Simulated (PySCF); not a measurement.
System: C5H11O (charge -1, singlet). It need not be the lowest isomer of its formula. Whether it binds its extra electron was not tested at this geometry. SMILES: CC(C)CC[O-]
Structure (B3LYP-D3(BJ)/def2-TZVP (unnamed code) minimum search):
```xyz
17

C     -1.9556     0.9123     0.8135
C     -0.8384    -0.0951     0.5307
C     -1.4168    -1.3477    -0.1331
C      0.3043     0.5136    -0.2892
C      1.6926    -0.2062    -0.1576
O      2.6577     0.3289    -0.8813
H     -2.3986     1.2682    -0.1228
H     -1.5702     1.7851     1.3464
H     -2.7609     0.4733     1.4161
H     -0.4128    -0.3989     1.4978
H     -2.1719    -1.8299     0.4991
H     -1.8944    -1.0876    -1.0843
H     -0.6275    -2.0698    -0.3434
H      0.0384     0.5355    -1.3540
H      0.4703     1.5545     0.0130
H      1.8722    -0.2180     0.9728
H      1.4772    -1.3054    -0.3760
```
Charge -1, spin multiplicity 1.

Dispersion corrections to the total energy (kcal/mol) from the dftd3 and dftd4 libraries through PySCF: D3(BJ) without and D4 with the three-body term, each with the damping fitted for the functional named.

```csv
functional,D3(BJ),D4
PBE0,-6.99,-7.19
r2SCAN,-2.40,-2.33
B3LYP,[?],-13.42
BP86,-12.11,-11.04
revPBE,[?],-29.48
HSE06,[?],-6.61
B2PLYP,-6.06,-5.99
```

Task: Some entries are withheld; supply them.

Result: 
- B3LYP, D3(BJ): -13.59
- revPBE, D3(BJ): -21.20
- HSE06, D3(BJ): -5.07
